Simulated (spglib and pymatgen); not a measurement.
```cif
data_Ni2Si6Sr2
_chemical_formula_sum 'Sr2 Si6 Ni2'
_space_group_name_H-M_alt 'I4mm'
_space_group_IT_number 107
_space_group_name_Hall 'I 4 -2'
_cell_length_a 4.17234
_cell_length_b 4.17234
_cell_length_c 9.78159
_cell_angle_alpha 90.000
_cell_angle_beta 90.000
_cell_angle_gamma 90.000
loop_
_atom_site_label
_atom_site_type_symbol
_atom_site_symmetry_multiplicity
_atom_site_Wyckoff_symbol
_atom_site_fract_x
_atom_site_fract_y
_atom_site_fract_z
_atom_site_occupancy
Sr1 Sr 2 a 0.00000 0.00000 0.59890 1
Si1 Si 2 a 0.00000 0.00000 0.00209 1
Si2 Si 4 b 0.00000 0.50000 0.34996 1
Ni1 Ni 2 a 0.00000 0.00000 0.24478 1
```

**Question.** Compute the powder pattern for neutron radiation (λ = 1.5401 Å).

**Answer.** Simulated powder pattern, neutron, λ = 1.5401 Å (kinematic, ideal powder, no thermal factors, coherent scattering alone; the 30 strongest lines at most, above 1 %, up to 2θ = 90°):

| 2θ (°) | I/Imax (%) | hkl |
|---|---|---|
| 18.12 | 12 | (002) |
| 23.15 | 29 | (101) |
| 30.26 | 37 | (110) |
| 34.88 | 100 | (103) |
| 35.49 | 74 | (112) |
| 36.71 | 5.1 | (004) |
| 43.32 | 97 | (200) |
| 47.32 | 7.8 | (202) |
| 48.28 | 44 | (114) |
| 49.69 | 14 | (211) |
| 51.54 | 44 | (105) |
| 56.78 | 86 | (213) |
| 58.05 | 9.3 | (204) |
| 62.94 | 53 | (220) |
| 65.32 | 43 | (116) |
| 66.08 | 4.6 | (222) |
| 68.01 | 4.4 | (301) |
| 69.54 | 56 | (215) |
| 71.41 | 17 | (310) |
| 73.66 | 3.6 | (206) |
| 74.02 | 30 | (303) |
| 74.39 | 45 | (312) |
| 75.13 | 6.5 | (224) |
| 78.07 | 14 | (008) |
| 83.08 | 41 | (314) |
| 84.15 | 6.8 | (321) |
| 85.58 | 22 | (305) |
| 85.96 | 15 | (118) |
| 87.02 | 4.5 | (217) |
| 89.84 | 49 | (323) |

The structure is the DFT-relaxed one (GGA, GGA+U or r2SCAN) of Materials Project entry mp-1069139. Worked out with spglib and pymatgen to 0.01 Å.
